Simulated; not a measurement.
Job for the program: U-B3LYP-D3(BJ)/def2-TZVP on FSi (SMILES F[Si]), 2S+1 = 4, a spin state set in the input, which need not be the lowest.

Input for the program:
```yaml
crystal:
  periodic: [false, false, false]
  atoms:
    - {symbol: F, position_ang: [0.84497536, 0.00000000, 0.00000000]}
    - {symbol: Si, position_ang: [-0.84497536, 0.00000000, 0.00000000]}
basis:
  gaussian:
    orbitals: def2-TZVP
hamiltonian:
  xc: b3lyp
  dispersion: d3bj
magnetization: {spin_polarized: true, initial_magnetization: 3}
relax: {f_tol: 0.003, max_steps: 120}
```

Program output:

```
WARN dft: RAYON_NUM_THREADS=2 ignored (pool sized by the plan → 2); use --threads N
Functional definition: B3LYP
integrals: 0.01 GiB planned
417 factors; their error is unknown
mean field: 0.17 GiB planned
mean field evaluation 1: about -10590.5545 eV, gradient 1.9e1 eV
mean field evaluation 2: about -10586.2306 eV, gradient 4.2e1 eV
mean field evaluation 4: about -10591.8216 eV, gradient 6.4e-1 eV
mean field evaluation 8: about -10591.8599 eV, gradient 1.1e-2 eV
mean field -10591.85985418 eV, -389.2436702206 hartree, gradient 1.3e-5 eV, S^2 3.751591; 0 other end points of the search recorded, 0 dependent functions left out
the calculation of the forces begins
reference -10591.86001692 eV, -389.2436762011 hartree; 13, 10 occupied and 55, 58 virtual orbitals, 417 factors
relax step   1: F+E_penalty+E_count = -10591.88466468 eV  Δ(F+E_penalty+E_count) = +0.000e0 eV  max|allowed force component| = 1.465e0 eV/Å  Δτ_max = 0.0000 Å  (26 SCF iters, accepted)
these checks for a lower state are left out or cut short: starts, cluster_reference, orbital_swaps, neighbouring_geometries, increment
integrals: 0.01 GiB planned
417 factors; their error is unknown
mean field: 0.17 GiB planned
mean field evaluation 16: about -10591.8500 eV, gradient 8.5e-1 eV
mean field -10591.88819562 eV, -389.2447117493 hartree, gradient 2.1e-5 eV, S^2 3.751475; 0 other end points of the search recorded, 0 dependent functions left out
the calculation of the forces begins
reference -10591.88835825 eV, -389.2447177259 hartree; 13, 10 occupied and 55, 58 virtual orbitals, 417 factors
relax step   2: F+E_penalty+E_count = -10591.91301631 eV  Δ(F+E_penalty+E_count) = -2.835e-2 eV  max|allowed force component| = 1.003e0 eV/Å  Δτ_max = 0.0114 Å  (28 SCF iters, accepted)
these checks for a lower state are left out or cut short: starts, cluster_reference, orbital_swaps, neighbouring_geometries, increment
integrals: 0.01 GiB planned
417 factors; their error is unknown
mean field: 0.17 GiB planned
mean field -10591.90855459 eV, -389.2454599279 hartree, gradient 1.7e-5 eV, S^2 3.751288; 0 other end points of the search recorded, 0 dependent functions left out
the calculation of the forces begins
reference -10591.90871685 eV, -389.2454658907 hartree; 13, 10 occupied and 55, 58 virtual orbitals, 417 factors
relax step   3: F+E_penalty+E_count = -10591.93339507 eV  Δ(F+E_penalty+E_count) = -2.038e-2 eV  max|allowed force component| = 2.058e-1 eV/Å  Δτ_max = 0.0238 Å  (30 SCF iters, accepted)
these checks for a lower state are left out or cut short: starts, cluster_reference, orbital_swaps, neighbouring_geometries, increment
integrals: 0.01 GiB planned
417 factors; their error is unknown
mean field: 0.17 GiB planned
mean field evaluation 32: about -10591.8740 eV, gradient 3.3e-1 eV
mean field -10591.90928956 eV, -389.2454869372 hartree, gradient 1.3e-5 eV, S^2 3.751313; 0 other end points of the search recorded, 0 dependent functions left out
the calculation of the forces begins
reference -10591.90945187 eV, -389.2454929023 hartree; 13, 10 occupied and 55, 58 virtual orbitals, 417 factors
relax step   4: F+E_penalty+E_count = -10591.93412712 eV  Δ(F+E_penalty+E_count) = -7.320e-4 eV  max|allowed force component| = 4.572e-3 eV/Å  Δτ_max = 0.0037 Å  (29 SCF iters, accepted)
these checks for a lower state are left out or cut short: starts, cluster_reference, orbital_swaps, neighbouring_geometries, increment
integrals: 0.01 GiB planned
417 factors; their error is unknown
mean field: 0.17 GiB planned
mean field -10591.90928118 eV, -389.2454866293 hartree, gradient 3.6e-5 eV, S^2 3.751310; 0 other end points of the search recorded, 0 dependent functions left out
the calculation of the forces begins
reference -10591.90944349 eV, -389.2454925941 hartree; 13, 10 occupied and 55, 58 virtual orbitals, 417 factors
relax step   5: F+E_penalty+E_count = -10591.93411911 eV  Δ(F+E_penalty+E_count) = +8.004e-6 eV  max|allowed force component| = 2.173e-2 eV/Å  Δτ_max = 0.0005 Å  (20 SCF iters, rejected (line search))
these checks for a lower state are left out or cut short: starts, cluster_reference, orbital_swaps, neighbouring_geometries, increment
integrals: 0.01 GiB planned
417 factors; their error is unknown
mean field: 0.17 GiB planned
mean field -10591.90928986 eV, -389.2454869485 hartree, gradient 2.3e-5 eV, S^2 3.751312; 0 other end points of the search recorded, 0 dependent functions left out
the calculation of the forces begins
reference -10591.90945218 eV, -389.2454929135 hartree; 13, 10 occupied and 55, 58 virtual orbitals, 417 factors
relax step   6: F+E_penalty+E_count = -10591.93412749 eV  Δ(F+E_penalty+E_count) = -3.725e-7 eV  max|allowed force component| = 7.068e-6 eV/Å  Δτ_max = 0.0001 Å  (19 SCF iters, accepted)
integrals: 0.01 GiB planned
417 factors; their error is unknown
mean field: 0.17 GiB planned
mean field evaluation 64: about -10591.9093 eV, gradient 7.4e-6 eV
mean field -10591.90928986 eV, -389.2454869485 hartree, gradient 2.3e-5 eV, S^2 3.751312; 1 other end points of the search recorded, 0 dependent functions left out
the calculation of the forces begins
reference -10591.90945218 eV, -389.2454929135 hartree; 13, 10 occupied and 55, 58 virtual orbitals, 417 factors
Total energy: -10591.93428980 eV, -389.2464056794 hartree
Atom 0 at     0.813340     0.000000     0.000000 Å, force    -0.000007     0.000000     0.000000 eV/Å
Atom 1 at    -0.813340    -0.000000    -0.000000 Å, force     0.000007    -0.000000    -0.000000 eV/Å
Dipole moment:    -0.281288     0.000000     0.000000 e Å
```

The run converged.

Cost: around 7 core-seconds (rough).
